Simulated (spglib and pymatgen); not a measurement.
**Yb5P12Ru19: a form to analyse**

A powder of Yb₅P₁₂Ru₁₉ is hexagonal.

Simulated powder pattern, Cu Kα, λ = 1.54184 Å (kinematic, ideal powder, no thermal factors, no anomalous dispersion; the 18 strongest lines at most, above 1 %, up to 2θ = 90°):

```json
[
 {"2θ (°)": "26.57", "I/Imax (%)": "6.2"},
 {"2θ (°)": "28.62", "I/Imax (%)": "17"},
 {"2θ (°)": "31.38", "I/Imax (%)": "6.1"},
 {"2θ (°)": "33.56", "I/Imax (%)": "6.1"},
 {"2θ (°)": "36.24", "I/Imax (%)": "6.0"},
 {"2θ (°)": "36.60", "I/Imax (%)": "100"},
 {"2θ (°)": "37.57", "I/Imax (%)": "26"},
 {"2θ (°)": "38.16", "I/Imax (%)": "14"},
 {"2θ (°)": "41.80", "I/Imax (%)": "6.5"},
 {"2θ (°)": "45.58", "I/Imax (%)": "23"},
 {"2θ (°)": "46.81", "I/Imax (%)": "7.9"},
 {"2θ (°)": "50.69", "I/Imax (%)": "14"},
 {"2θ (°)": "56.75", "I/Imax (%)": "5.7"},
 {"2θ (°)": "60.92", "I/Imax (%)": "6.9"},
 {"2θ (°)": "69.83", "I/Imax (%)": "8.3"},
 {"2θ (°)": "70.52", "I/Imax (%)": "10"},
 {"2θ (°)": "75.94", "I/Imax (%)": "6.5"},
 {"2θ (°)": "78.31", "I/Imax (%)": "11"}
]
```

**Question.** What lattice and cell parameters give these lines?

**Answer.** Centring P, a = b = 12.4777 Å, c = 3.9801 Å, α = β = 90.00°, γ = 120.00°. Lines: 26.57° (1 1 -2 1), 28.62° (2 2 -4 0), 31.38° (2 1 -3 1), 33.56° (3 0 -3 1), 36.24° (3 2 -5 0), 36.60° (2 2 -4 1), 37.57° (3 1 -4 1), 38.16° (4 1 -5 0), 41.80° (5 0 -5 0), 45.58° (0002), 46.81° (5 1 -6 0), 50.69° (6 0 -6 0), 56.75° (4 3 -7 1), 60.92° (4 1 -5 2), 69.83° (7 1 -8 1), 70.52° (6 0 -6 2), 75.94° (7 2 -9 1), 78.31° (2 2 -4 3). The structure behind the pattern has space group P-62m (No. 189); the lines alone need not fix it.

Structure: Materials Project mp-1195798, relaxed with DFT. (spglib and pymatgen; tolerance 0.01 Å.)
